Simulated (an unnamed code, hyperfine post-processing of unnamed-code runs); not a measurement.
# A contact shift by hand: 17O in LiNiP2O7

A spin-polarised calculation (DFT, PBEsol+U, plane-wave PAW, default files (PAW set soft_2), collinear spin, scalar-relativistic; the unnamed code) with all Ni moments parallel (S = 0.5 each) puts a spin density ρ↑ − ρ↓ of 0.2097 e/Å³, counted along the moments, at one O nucleus (bonded to 1 Ni at 1.84 Å). Take g = 2, spin-only moments and Θ = 0 K (a pure Curie law); γ/2π of 17O is -5.7742 MHz/T.

**Task.** Find the contact field, the hyperfine constant and the contact shift at 330 K and 270 K, supposing that the crystal is a paramagnet with these local moments at both.

1. A spin density ρ_s carries a moment density μB ρ_s, and the contact field is B_c = (2μ₀/3) μB ρ_s. For 1 e/Å³ that is 7.769 T, so B_c = 1.629 T.

2. With H = A S·I summed over the ions, A = γB_c/(2πS) = -5.7742 × 1.629 / 0.5 = -18.8 MHz.

3. In a field B0 the paramagnet reaches only a fraction of saturation, M/M_sat = g μB (S + 1) B0 / [3 k_B (T − Θ)]. At 330 K this is 2.0355e-03 per tesla, or 1.91 % at 9.4 T.

4. The shift is that fraction of B_c over B0, so B0 drops out: δ = 1.629 × 2.0355e-03 × 10⁶ = 3320 ppm at 330 K.

5. At 270 K it scales by (330 − Θ)/(270 − Θ) = 1.222, to 4050 ppm.

6. The sign says that the spin at the nucleus is parallel to the Ni moments. Over this level and the 2 others of the session's ladder with the same moment and an open gap (any hybrids aside), the field runs from 0.759 to 1.63 T. The valence electrons alone give 0.965 T; the rest is the cores' response, which is the less certain part. Orbital and pseudocontact parts are not included.

Measured cost of this study's runs, whether or not they are used above (unnamed code, LiNiP2O7, 22 atoms), all on 4 threads of Intel Xeon Platinum 8259CL at 2.50GHz (Skylake/Cascade Lake), shared host:

| run | level | k-mesh | cutoff | runs | wall time |
| --- | --- | --- | --- | --- | --- |
| relaxation of atoms and fields at the nuclei | PBEsol+U, spin-polarised | 4×4×3 | 420 eV | 1 | 5.5 min |
| SCF and fields at the nuclei | PBEsol+U, spin-polarised | 5×5×3 | 420 eV | 3 | 1.7 to 2.8 min each |
| SCF and fields at the nuclei | r2SCAN, spin-polarised | 5×5×3 | 500 eV | 1 | 2.6 min |

[Hosts, paths, dates, database ids (printed as entryN), source tags and the programs' standing remarks are cut or masked in the printed files.]
